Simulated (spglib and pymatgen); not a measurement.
Space group Pm-3m (No. 221); a = 3.6708 Å, b = 3.6708 Å, c = 3.6708 Å, α = 90.00°, β = 90.00°, γ = 90.00°

```csv
atom,site,symmetry,x,y,z
Nd,1a,m-3m,0.0000,0.0000,0.0000
Zn,1b,m-3m,0.5000,0.5000,0.5000
```

### Question
Do the factor-group analysis of the Γ-point phonons.

### Answer
Point group m-3m, 2 atoms in the primitive cell, 6 modes. Γ = 2T1u. Acoustic: T1u. IR active: T1u. Raman active: none. Silent: none. (Labels as in phonopy's character tables, standard setting.)

### Question
Can this crystal be polar, piezoelectric or chiral, and how many independent tensor components has it?

### Answer
- Point group = m-3m
- Centre of inversion = yes
- Chiral (Sohncke) group = no
- Spontaneous polarisation = forbidden
- Dielectric tensor = 1 independent; non-zero ε11, ε22, ε33
- Piezoelectric tensor = all zero
- Elastic tensor = 3 independent; non-zero C11, C12, C13, C22, C23, C33, C44, C55, C66

(Cartesian frame: a along x, b in the xy plane; Voigt indices.)

Coordinates from mp-1053 of the Materials Project (computed, not measured). Worked out with spglib and pymatgen to 0.01 Å.
